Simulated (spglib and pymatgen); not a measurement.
Space group P4/mmm (No. 123); a = b = 4.588 Å, c = 12.189 Å, α = β = γ = 90.00°

```tsv
atom	site	symmetry	x	y	z
Tm	2h	4mm	0.5000	0.5000	0.3075
In	4i	2mm.	0.0000	0.5000	0.1198
In	2g	4mm	0.0000	0.0000	0.3039
In	2e	mmm.	0.0000	0.5000	0.5000
Co	1c	4/mmm	0.5000	0.5000	0.0000
```

Q: Which lines does a powder of this crystal give with Cu Kα radiation (λ = 1.54184 Å)?

A: Simulated powder pattern, Cu Kα, λ = 1.54184 Å (kinematic, ideal powder, no thermal factors, no anomalous dispersion; the 30 strongest lines at most, above 1 %, up to 2θ = 90°):

| 2θ (°) | d (Å) | I/Imax (%) | hkl |
|---|---|---|---|
| 14.53 | 6.094 | 2.0 | (002) |
| 19.35 | 4.588 | 5.1 | (100) |
| 28.47 | 3.135 | 8.7 | (111) |
| 29.36 | 3.042 | 3.7 | (103) |
| 31.23 | 2.864 | 48 | (112) |
| 35.41 | 2.535 | 100 | (113) |
| 36.87 | 2.438 | 23 | (005) |
| 39.28 | 2.294 | 56 | (200) |
| 40.62 | 2.221 | 8.4 | (114) |
| 44.14 | 2.052 | 1.4 | (210) |
| 44.60 | 2.031 | 2.7 | (006) |
| 49.79 | 1.831 | 1.8 | (213) |
| 52.56 | 1.741 | 1.3 | (007) |
| 53.20 | 1.722 | 1.2 | (116) |
| 54.96 | 1.671 | 29 | (205) |
| 56.76 | 1.622 | 19 | (220) |
| 60.33 | 1.534 | 2.9 | (117) |
| 60.92 | 1.521 | 4.2 | (206) |
| 64.71 | 1.441 | 1.7 | (311) |
| 66.22 | 1.411 | 11 | (312) |
| 67.54 | 1.387 | 2.3 | (207) |
| 67.98 | 1.379 | 16 | (118) |
| 68.70 | 1.366 | 28 | (313) |
| 69.62 | 1.350 | 14 | (225) |
| 72.11 | 1.310 | 2.9 | (314) |
| 74.92 | 1.268 | 2.3 | (226) |
| 78.47 | 1.219 | 1.9 | (0 0 10) |
| 81.02 | 1.187 | 1.4 | (227) |
| 84.47 | 1.147 | 5.9 | (400) |
| 87.52 | 1.115 | 2.1 | (317) |

The structure is the DFT-relaxed one (GGA, GGA+U or r2SCAN) of Materials Project entry mp-646456. (spglib and pymatgen; tolerance 0.01 Å.)
